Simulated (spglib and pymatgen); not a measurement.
Space group Pnma (No. 62); a = 5.6327 Å, b = 7.6700 Å, c = 5.3586 Å, α = 90.00°, β = 90.00°, γ = 90.00°

```
atom  site  symmetry       x       y       z
----  ----  --------  ------  ------  ------
Sm      4c       .m.  0.0632  0.2500  0.9853
Mn      4b        -1  0.0000  0.0000  0.5000
O       8d         1  0.1972  0.5477  0.2054
O       4c       .m.  0.4749  0.2500  0.0915
```

Question: List all atoms of the conventional cell.

Answer: 20 atoms, in fractional coordinates:

```tsv
atom	x	y	z
Sm	0.0632	0.2500	0.9853
Sm	0.4368	0.7500	0.4853
Sm	0.5632	0.2500	0.5147
Sm	0.9368	0.7500	0.0147
Mn	0.0000	0.0000	0.5000
Mn	0.0000	0.5000	0.5000
Mn	0.5000	0.0000	0.0000
Mn	0.5000	0.5000	0.0000
O	0.1972	0.5477	0.2054
O	0.1972	0.9523	0.2054
O	0.3028	0.0477	0.7054
O	0.3028	0.4523	0.7054
O	0.6972	0.5477	0.2946
O	0.6972	0.9523	0.2946
O	0.8028	0.0477	0.7946
O	0.8028	0.4523	0.7946
O	0.0251	0.7500	0.5915
O	0.4749	0.2500	0.0915
O	0.5251	0.7500	0.9085
O	0.9749	0.2500	0.4085
```

Coordinates from mp-22203 of the Materials Project (computed, not measured). By spglib and pymatgen, symprec 0.01 Å.
